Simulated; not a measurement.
## KSrYWO6 (F-43m): converging the G0W0 gap

Wanted: a G0W0 gap for KSrYWO6 (F-43m) that is converged in bands and cutoff, or an estimate of the limit.

Method: G0W0 on PBE, plane waves, PAW; PAW set soft_1.

### 1. Set-up

It takes space group F-43m (No. 216, cubic). The conventional cell has a = 8.387 Å, b = 8.387 Å, c = 8.387 Å, α = 90.00°, β = 90.00°, γ = 90.00°. Nearest to K lie 12 O at 2.97 Å. Sr has 12 O at 2.97 Å nearest. Nearest to Y lie 6 O at 2.24 Å. Nearest to W lie 6 O at 1.95 Å. Nearest to O lie 1 W at 1.95 Å and 1 Y at 2.24 Å and 2 K at 2.97 Å and 2 Sr at 2.97 Å. Farther neighbours and most contacts between anions are not listed.

The cell and positions are those that the Materials Project relaxed with its own functionals (PBE, PBE+U or r2SCAN), kept fixed. Spin-orbit coupling is left out unless a step names it.

### 2. 132 empty bands, screening to 54 eV

G0W0 replaces the xc potential by the self-energy, built once from these orbitals. Only a window of levels is corrected, while the sums run over the empty bands that the input names. This step takes PAW set soft_1 files.

input.yaml

```yaml
crystal:
  lattice:
    - [0.0, 4.19349146, 4.19349146]
    - [4.19349146, 0.0, 4.19349146]
    - [4.19349146, 4.19349146, 0.0]
  atoms:
    - { symbol: K, position: [0.25, 0.25, 0.25] }
    - { symbol: Sr, position: [0.75, 0.75, 0.75] }
    - { symbol: "Y", position: [0.5, 0.5, 0.5] }
    - { symbol: W, position: [0.0, 0.0, 0.0] }
    - { symbol: O, position: [0.76724227, 0.23275773, 0.23275773] }
    - { symbol: O, position: [0.23275773, 0.76724227, 0.76724227] }
    - { symbol: O, position: [0.76724227, 0.76724227, 0.23275773] }
    - { symbol: O, position: [0.23275773, 0.23275773, 0.76724227] }
    - { symbol: O, position: [0.23275773, 0.76724227, 0.23275773] }
    - { symbol: O, position: [0.76724227, 0.23275773, 0.76724227] }
kpoints:
  mp_grid: { grid: [4, 4, 4] }
hamiltonian:
  xc: pbe
  pseudopotentials: { kind: paw, paw: { folder: soft_1 } }
scf:
  occupations: { method: fixed }
gw:
  n_empty_bands: 132
  ecut_chi: 54
  qp_bands: [v3, c3]
  qp_kpoints: band_edges
  screening: { model: contour_deformation }
```

Started as:

```sh
dft run input.yaml --threads 2 --pin off --max-ram 92160MiB --backend cuda --events-out ev --progress --plain --runs-dir out --devices 1 --max-vram 13GiB
```

Numbers of over 12 decimals in the logs are rounded to 6 here.

What it wrote:

```text
GPUs: using 1 of 1 available (devices: 1).
Engine: dft, x86_64-unknown-linux-gnu
Pseudopotentials: kind: paw
Pseudopotential: K, paw, valence charge 9, recommended cutoff 420 eV (normal), soft_1/K.paw
Pseudopotential: Sr, paw, valence charge 10, recommended cutoff 420 eV (normal), soft_1/Sr.paw
Pseudopotential: Y, paw, valence charge 11, recommended cutoff 420 eV (normal), soft_1/Y.paw
Pseudopotential: W, paw, valence charge 14, recommended cutoff 420 eV (normal), soft_1/W.paw
Pseudopotential: O, paw, valence charge 6, recommended cutoff 420 eV (normal), soft_1/O.paw
Functional definition: PBE
  parameter kappa = 0.804
  parameter beta = 0.066725
  exchange = pbe_x(kappa = kappa, mu = beta*pi^2/3)
  correlation = pbe_c(beta = beta)
device memory: the entry about to start is reckoned to put 1.9 GiB on a device that reports 51.1 GiB free (of which the cap on the GPU budget leaves the run 13.0 GiB)
GPU FFT provider: cuFFT
GPU libraries: cuBLAS 13.8.2, cuFFT 12.4.0, cuSOLVER 12.3.4
Crystal: 10 atoms, lattice volume = 147.488 Å³
Basis set: ecut = 420 eV, 2891 PW (Γ)
Bands: 50, of which v1, the nominal top of the filled ones, is band 40 counted from 1 (39 counted from 0)
Symmetry: 24 space group operations
Space group: F-43m (ITA 216), of the structure as read, at distance tolerance 5.3e-5 Å
k-points: 8 of 64 (time reversal used)
Non-local potential: K, projectors of the file, l = 0: 3, l = 1: 2, l = 2: 2
Non-local potential: Sr, projectors of the file, l = 0: 3, l = 1: 2, l = 2: 2
Non-local potential: Y, projectors of the file, l = 0: 3, l = 1: 2, l = 2: 2, l = 3: 1
Non-local potential: W, projectors of the file, l = 0: 3, l = 1: 2, l = 2: 2, l = 3: 1
Non-local potential: O, projectors of the file, l = 0: 2, l = 1: 2, l = 2: 1
PAW form: soft (Blöchl's): semilocal exchange-correlation on the pseudo side does not see the compensation charge
PAW one-centre angular grid: K, 110 points (default); XC on 64 Gauss nodes
PAW one-centre angular grid: Sr, 110 points (default); XC on 64 Gauss nodes
PAW one-centre angular grid: Y, 590 points (default); XC on 64 Gauss nodes
PAW one-centre angular grid: W, 590 points (default); XC on 64 Gauss nodes
PAW one-centre angular grid: O, 110 points (default); XC on 64 Gauss nodes
Initial density: superposition of atomic densities (chi_scale 0.1, normalization cell, long waves kept (reshape's long-wave potential 0.02 eV rms))
Initial wavefunctions: pseudopotential atomic-orbital guess
GPU buffer pool allocated for 64000 grid points (all kernels)
GPU transforms: local potential and band sums: pruned to the plane-wave sphere, on 40×40×40
Functional: x = pbe(κ = 0.804, μ = 0.219515), c = pbe(β = 0.066725)
SCF iter   1: F=—  HF=-22740.218247 eV  |F-HF|=—  |Δ(HF+E_count)|=         —  Δρ=8.20e-2  dr2=2.65e1  ethr=3.10e-3  ⟨swp⟩=5.9  Hψ=1638  notcnv=0  defer=48
preconditioner: auto → Resta (q_TF=auto, 2.464 Å⁻¹)  ε∞=3.9  [insulator: Δε(μ)=3.178 eV  Ē_g=14.547 eV  n_scr=26 (ndim 8)  ℏωp=24.8 eV  f_vac=0.000  ε∞_Penn≈3.9]
SCF iter   2: F=—  HF=-22733.808079 eV  |F-HF|=—  |Δ(HF+E_count)|=    6.41e0  Δρ=3.16e-2  dr2=1.59e0  ethr=3.10e-3  ⟨swp⟩=4.1  Hψ=1009  notcnv=0  defer=50
SCF iter   3: F=—  HF=-22733.532984 eV  |F-HF|=—  |Δ(HF+E_count)|=   2.75e-1  Δρ=1.29e-2  dr2=2.35e-1  ethr=1.99e-3  ⟨swp⟩=2.2  Hψ=631  notcnv=0  defer=57
SCF iter   4: F=—  HF=-22733.542916 eV  |F-HF|=—  |Δ(HF+E_count)|=   9.93e-3  Δρ=6.71e-3  dr2=4.88e-2  ethr=2.94e-4  ⟨swp⟩=2.2  Hψ=684  notcnv=0  defer=57
SCF iter   5: F=—  HF=-22733.556929 eV  |F-HF|=—  |Δ(HF+E_count)|=   1.40e-2  Δρ=2.01e-3  dr2=7.02e-3  ethr=6.10e-5  ⟨swp⟩=2.0  Hψ=641  notcnv=0  defer=58
SCF iter   6: F=—  HF=-22733.558809 eV  |F-HF|=—  |Δ(HF+E_count)|=   1.88e-3  Δρ=9.17e-4  dr2=2.37e-3  ethr=8.77e-6  ⟨swp⟩=3.1  Hψ=700  notcnv=0  defer=60
SCF iter   7: F=—  HF=-22733.558554 eV  |F-HF|=—  |Δ(HF+E_count)|=   2.55e-4  Δρ=3.15e-4  dr2=2.83e-4  ethr=2.97e-6  ⟨swp⟩=2.0  Hψ=550  notcnv=0  defer=58
SCF iter   8: F=—  HF=-22733.558548 eV  |F-HF|=—  |Δ(HF+E_count)|=   5.85e-6  Δρ=4.51e-5  dr2=6.77e-6  ethr=3.54e-7  ⟨swp⟩=2.0  Hψ=459  notcnv=0  defer=54
SCF iter   9: F=-22733.558550 eV  HF=-22733.558550 eV  |F-HF|=2.95e-8  |Δ(HF+E_count)|=   1.62e-6  Δρ=5.66e-6  dr2=5.69e-8  ethr=1.25e-10  ⟨swp⟩=13.1  Hψ=2415  notcnv=0
SCF 1 converged in 9 iterations: F = -22733.558550 eV  dr2 = 5.69e-8
  greatest PAW one-centre occupation: 1.000 electrons in one spin orbital (limit 2), on the W atom at site 3 (counted from 0), in its partial waves of l = 0
device memory: the entry about to start is reckoned to put 2.4 GiB on a device that reports 53.8 GiB free (of which the cap on the GPU budget leaves the run 13.0 GiB)
NSCF: frozen V_eff on 8 k-points
the band table was solved once the SCF had ended and its energy, with any forces and stress, was formed, with the checks that follow a solve (1571 applications of the Hamiltonian). They found nothing against the state; the energy, forces and stress were not computed again (output.eigenvalues in the input reference)
device memory: the entry about to start is reckoned to put 2.9 GiB on a device that reports 54.2 GiB free (of which the cap on the GPU budget leaves the run 13.0 GiB)
NSCF: frozen V_eff on 8 k-points
G₀W₀ screening: q 1/8
[... further progress lines ...]
device memory: the entry about to start is reckoned to put 0.8 GiB on a device that reports 59.3 GiB free (of which the cap on the GPU budget leaves the run 13.0 GiB)
NSCF: frozen V_eff on 1 k-points
SCF converged after 9 iterations
Free energy (F): -22733.558550 eV
Harris-Foulkes:  -22733.558550 eV  (|F-HF|=2.95e-8)
Internal energy: -22733.558550 eV  (E = F + TS)
E sigma→0 (E₀):  -22733.558550 eV
Fermi energy:    7.791168 eV
--- Per-component energies (eV) ---
  E_band       = -516.297203
  E_kinetic    = 2228.431850
  E_local      = -4925.754275  (includes V_loc(G=0)·N_el)
  E_nonlocal   = 558.553725
  E_hartree    = 1729.258790
  E_xc         = -1188.309917
  E_vxc        = -1307.827855  (∫ρ·V_xc dr)
  E_paw        = -15839.207150  (= ΣΔE_a)
  E_vpaw       = -528.226052  (= ΣTr[D̂ρ^β])
  E_aug_tail   = 0.004742  (compensation charges beyond the density's cutoff)
  E_ewald      = -5296.536313
  E_smearing   = -0.000000  (= −TS)
  E_closure    = -0.000000  (closes the sum)
  Σ components = -22733.558550   (vs F -22733.558550, Δ=0.00e0)
--- Band table (eV; the first three rows and the last of 8) ---
  k-point 0: bands = [... 36 lower, 7.2309, 7.7912, 7.7912, 7.7912, 10.2937, 10.2937, 10.2937, 12.6364, ... 6 higher]
  k-point 1: bands = [... 36 lower, 6.9439, 7.5543, 7.5543, 7.6666, 10.6665, 10.7755, 10.7755, 13.3727, ... 6 higher]
  k-point 2: bands = [... 36 lower, 7.0578, 7.2867, 7.2867, 7.4907, 11.0607, 11.2231, 11.2231, 13.7440, ... 6 higher]
  k-point 7: bands = [... 36 lower, 6.7625, 6.7702, 7.3024, 7.4408, 11.0526, 11.0623, 11.6453, 14.1601, ... 6 higher]
--- G₀W₀: contour deformation, 6 samples at zero and on the imaginary axis and 2 off it, 64 q-points, 132 empty bands' worth ---
  eigenvalues of the whole cell's RPA ε∞ on this k-mesh (on a slab, of 1 + 4πα/V) = 4.4056, 4.4056, 4.4056; static W/v taken at q = 0 is 0.226985
  bands read: the sum over 172 bands ends inside a degenerate multiplet in 1 slot, whose members it reads at an even weight; the widest, k=0: bands 171 to 173 (counted from 1) at 2/3 each
  gw.qp_kpoints: band_edges: 8 of 8 stored k-points solved, in 1 pass; an edge of the gap read off the rows below is read off those points alone
    ik  band        ε_KS         Σx   Σc(E_QP)       V_xc       Z   E_QP_lin       E_QP  E_QP is
     0    38      7.7912   -25.7449     4.9014   -20.6399  0.7343     7.5868     7.5876  root
     0    39      7.7912   -25.7449     4.9014   -20.6399  0.7343     7.5868     7.5876  root
     0    40      7.7912   -25.7449     4.9014   -20.6399  0.7343     7.5868     7.5876  root
     0    41     10.2937   -13.3839    -3.7399   -18.3391  0.7947    11.5289    11.5090  root
     0    42     10.2937   -13.3839    -3.7399   -18.3391  0.7947    11.5289    11.5090  root
     0    43     10.2937   -13.3839    -3.7399   -18.3391  0.7947    11.5289    11.5090  root
     1    38      7.5543   -25.3081     4.8912   -20.1646  0.7329     7.3007     7.3020  root
     1    39      7.5543   -25.3081     4.8912   -20.1646  0.7329     7.3007     7.3020  root
     1    40      7.6666   -25.5813     4.9182   -20.4333  0.7330     7.4357     7.4368  root
     1    41     10.6665   -14.1722    -3.7929   -19.2330  0.7870    11.9586    11.9344  root
     1    42     10.7755   -14.5277    -3.7175   -19.5407  0.7838    12.0964    12.0710  root
     1    43     10.7755   -14.5277    -3.7175   -19.5407  0.7838    12.0964    12.0710  root
     2    38      7.2867   -24.9397     4.9155   -19.7180  0.7305     6.9786     6.9805  root
     2    39      7.2867   -24.9397     4.9155   -19.7180  0.7305     6.9786     6.9805  root
     2    40      7.4907   -25.3518     4.9604   -20.1184  0.7308     7.2162     7.2177  root
     2    41     11.0607   -15.1531    -3.9228   -20.4018  0.7773    12.4166    12.3867  root
     2    42     11.2231   -15.4655    -3.8650   -20.7034  0.7730    12.6297    12.5959  root
     2    43     11.2231   -15.4655    -3.8650   -20.7034  0.7730    12.6297    12.5959  root
     3    38      7.3655   -25.0274     4.8910   -19.8516  0.7310     7.0790     7.0807  root
     3    39      7.3655   -25.0274     4.8910   -19.8516  0.7310     7.0790     7.0807  root
     3    40      7.7698   -25.6870     4.8977   -20.5816  0.7342     7.5614     7.5622  root
     3    41     10.2675   -13.3499    -3.8192   -18.3820  0.7953    11.5004    11.4804  root
     3    42     11.1134   -15.4607    -3.7375   -20.5637  0.7748    12.5106    12.4789  root
     3    43     11.1134   -15.4607    -3.7375   -20.5637  0.7748    12.5106    12.4789  root
[...]
6    42     11.6469   -16.8212    -3.9237   -22.2253  0.7594    13.1746    13.1273  root
     6    43     11.6469   -16.8212    -3.9237   -22.2253  0.7594    13.1746    13.1273  root
     7    38      6.7702   -26.1297     4.8375   -21.0084  0.7453     6.4848     6.4864  root
     7    39      7.3024   -24.8867     4.8202   -19.7823  0.7324     7.0166     7.0182  root
     7    40      7.4408   -25.1451     4.9332   -19.9304  0.7303     7.1577     7.1593  root
     7    41     11.0526   -15.1844    -3.8550   -20.3911  0.7771    12.4351    12.4042  root
     7    42     11.0623   -15.3558    -3.7768   -20.4807  0.7759    12.4409    12.4104  root
     7    43     11.6453   -16.8051    -3.9282   -22.2132  0.7596    13.1725    13.1253  root
```

Elapsed: 14 s, on 1 × NVIDIA H100 80GB HBM3 (shared by 6 runs) with 2 threads of AMD EPYC 7R13 (Zen 3), shared host; peak memory 1.2 GiB.

The column dr2 measures how far the density is from self-consistency, as an energy; F and HF (Harris–Foulkes) agree once it is small.

Numbers from this step:

```yaml
bands_summed: 172
rpa_eps_infinity_on_this_mesh_eigenvalues: 4.406, 4.406, 4.406
plane_waves_in_the_screening_matrix: 137
q_points_in_the_mesh: 64
g0w0_gap_on_the_mesh: 3.881 eV
k_of_the_valence_top: 0, 0, 0
k_of_the_conduction_bottom: 0, -0.5, -0.5
starting_gap_on_the_mesh: 2.462 eV
z_at_the_valence_top: 0.7343
z_at_the_conduction_bottom: 0.7953
least_direct_g0w0_gap_on_the_computed_points: 3.918 eV
```

The gap on the mesh goes from 2.46 eV to 3.88 eV, a correction of +1.42 eV. Between the two edge states, bare exchange in place of the xc potential would open the gap by 10.21 eV, and correlation takes back 8.79 eV.

### 3. 375 empty bands, screening to 108 eV

Another rung: the empty bands reach about as high as the screening cutoff, so the two stay in balance.

Changes to input.yaml since step 2:

```diff
@@ -24,4 +24,4 @@
 gw:
-  n_empty_bands: 132
-  ecut_chi: 54
+  n_empty_bands: 375
+  ecut_chi: 108
   qp_bands: [v3, c3]
```

What it wrote:

```text
GPUs: using 1 of 1 available (devices: 1).
[...]
GPU FFT provider: cuFFT
GPU libraries: cuBLAS 13.8.2, cuFFT 12.4.0, cuSOLVER 12.3.4
Crystal: 10 atoms, lattice volume = 147.488 Å³
Basis set: ecut = 420 eV, 2891 PW (Γ)
Bands: 50, of which v1, the nominal top of the filled ones, is band 40 counted from 1 (39 counted from 0)
Symmetry: 24 space group operations
[...]
k-points: 8 of 64 (time reversal used)
[...]
GPU buffer pool allocated for 64000 grid points (all kernels)
[...]
SCF iter   1: F=—  HF=-22740.218247 eV  |F-HF|=—  |Δ(HF+E_count)|=         —  Δρ=8.20e-2  dr2=2.65e1  ethr=3.10e-3  ⟨swp⟩=5.9  Hψ=1638  notcnv=0  defer=48
[...]
SCF iter   9: F=-22733.558550 eV  HF=-22733.558550 eV  |F-HF|=2.95e-8  |Δ(HF+E_count)|=   1.62e-6  Δρ=5.66e-6  dr2=5.69e-8  ethr=1.25e-10  ⟨swp⟩=13.1  Hψ=2415  notcnv=0
SCF 1 converged in 9 iterations: F = -22733.558550 eV  dr2 = 5.69e-8
[...]
NSCF: frozen V_eff on 8 k-points
[...]
G₀W₀ screening: q 1/8
[... further progress lines ...]
[...]
SCF converged after 9 iterations
Free energy (F): -22733.558550 eV
[...]
Internal energy: -22733.558550 eV  (E = F + TS)
E sigma→0 (E₀):  -22733.558550 eV
Fermi energy:    7.791168 eV
[...]
--- Band table (eV; the first three rows and the last of 8) ---
  k-point 0: bands = [... 36 lower, 7.2309, 7.7912, 7.7912, 7.7912, 10.2937, 10.2937, 10.2937, 12.6364, ... 6 higher]
  k-point 1: bands = [... 36 lower, 6.9439, 7.5543, 7.5543, 7.6666, 10.6665, 10.7755, 10.7755, 13.3727, ... 6 higher]
  k-point 2: bands = [... 36 lower, 7.0578, 7.2867, 7.2867, 7.4907, 11.0607, 11.2231, 11.2231, 13.7440, ... 6 higher]
  k-point 7: bands = [... 36 lower, 6.7625, 6.7702, 7.3024, 7.4408, 11.0526, 11.0623, 11.6453, 14.1601, ... 6 higher]
[...]
0    38      7.7912   -25.7449     4.6619   -20.6399  0.7258     7.3443     7.3481  root
     0    39      7.7912   -25.7449     4.6619   -20.6399  0.7258     7.3443     7.3481  root
     0    40      7.7912   -25.7449     4.6619   -20.6399  0.7258     7.3443     7.3481  root
     0    41     10.2937   -13.3839    -4.0964   -18.3391  0.7888    11.1619    11.1526  root
     0    42     10.2937   -13.3839    -4.0964   -18.3391  0.7888    11.1619    11.1526  root
     0    43     10.2937   -13.3839    -4.0964   -18.3391  0.7888    11.1619    11.1526  root
     1    38      7.5543   -25.3081     4.6599   -20.1646  0.7247     7.0660     7.0707  root
     1    39      7.5543   -25.3081     4.6599   -20.1646  0.7247     7.0660     7.0707  root
[...]
7    40      7.4408   -25.1451     4.7101   -19.9304  0.7222     6.9307     6.9362  root
     7    41     11.0526   -15.1844    -4.2318   -20.3911  0.7697    12.0424    12.0274  root
     7    42     11.0623   -15.3558    -4.1504   -20.4807  0.7685    12.0516    12.0367  root
     7    43     11.6453   -16.8051    -4.3133   -22.2132  0.7509    12.7638    12.7401  root
```

Wall time 23 s (1 × NVIDIA H100 80GB HBM3 (shared by 6 runs) with 2 threads); peak memory 1.6 GiB; 28 s of CPU time.

Numbers from this step:

```
bands summed                                 : 415
RPA ε∞ on this mesh (eigenvalues)            : 4.383, 4.383, 4.383
plane waves in the screening matrix          : 339
q-points in the mesh                         : 64
G0W0 gap on the mesh                         : 3.755 eV
k of the valence top                         : 0, 0, 0
k of the conduction bottom                   : 0, -0.5, -0.5
starting gap on the mesh                     : 2.462 eV
Z at the valence top                         : 0.7258
Z at the conduction bottom                   : 0.7895
least direct G0W0 gap on the computed points : 3.796 eV
```

Against the run with 4×4×4 mesh, 132 empty bands, screening to 54 eV, PAW set soft_1 files, the gap moves by −0.13 eV.

### 4. 808 empty bands, screening to 180 eV

Changes to input.yaml since step 3:

```diff
@@ -24,4 +24,4 @@
 gw:
-  n_empty_bands: 375
-  ecut_chi: 108
+  n_empty_bands: 808
+  ecut_chi: 180.0
   qp_bands: [v3, c3]
```

What it wrote:

```text
GPUs: using 1 of 1 available (devices: 1).
[...]
GPU FFT provider: cuFFT
GPU libraries: cuBLAS 13.8.2, cuFFT 12.4.0, cuSOLVER 12.3.4
Crystal: 10 atoms, lattice volume = 147.488 Å³
Basis set: ecut = 420 eV, 2891 PW (Γ)
Bands: 50, of which v1, the nominal top of the filled ones, is band 40 counted from 1 (39 counted from 0)
Symmetry: 24 space group operations
[...]
k-points: 8 of 64 (time reversal used)
[...]
1    39      7.5543   -25.3081     4.4492   -20.1646  0.7196     6.8499     6.8601  root
[...]
7    40      7.4408   -25.1451     4.5058   -19.9304  0.7171     6.7207     6.7319  root
     7    41     11.0526   -15.1844    -4.4392   -20.3911  0.7663    11.8290    11.8200  root
     7    42     11.0623   -15.3558    -4.3587   -20.4807  0.7651    11.8373    11.8285  root
     7    43     11.6453   -16.8051    -4.5437   -22.2132  0.7468    12.5238    12.5097  root
[key lines of the parts left out:]
SCF converged after 9 iterations
Free energy (F): -22733.558550 eV
Fermi energy:    7.791168 eV
```

Wall time 58 s (1 × NVIDIA H100 80GB HBM3 (shared by 6 runs) with 2 threads); peak memory 2.6 GiB.

Numbers from this step:

* bands summed: 848
* RPA ε∞ on this mesh (eigenvalues): 4.365, 4.365, 4.365
* plane waves in the screening matrix: 869
* G0W0 gap on the mesh: 3.796 eV
* k of the valence top: 0, 0, 0
* k of the conduction bottom: 0, -0.5, -0.5
* starting gap on the mesh: 2.462 eV
* least direct G0W0 gap on the computed points: 3.836 eV

Against the run with 4×4×4 mesh, 375 empty bands, screening to 108 eV, PAW set soft_1 files, the gap moves by +0.04 eV.

[end of part 1 of 2]

[Paths, hosts, dates, memory and timing lines, banners, echoed tables and standing remarks are left out of the program output.]

[Logs are printed without paths, hosts, clocks, repeated set-up lines and the standing remarks that a program may print on its own settings, such as how far it seeks lower states.]

[Runs of the session that timed out or met a known fault of the program may be left out.]

[Cells called generated may have been cut or substituted from an entry of the Crystallography Open Database or the Materials Project.]

[Hosts, paths, dates, database ids (printed as entryN), source tags and the programs' standing remarks are cut or masked in the printed files.]
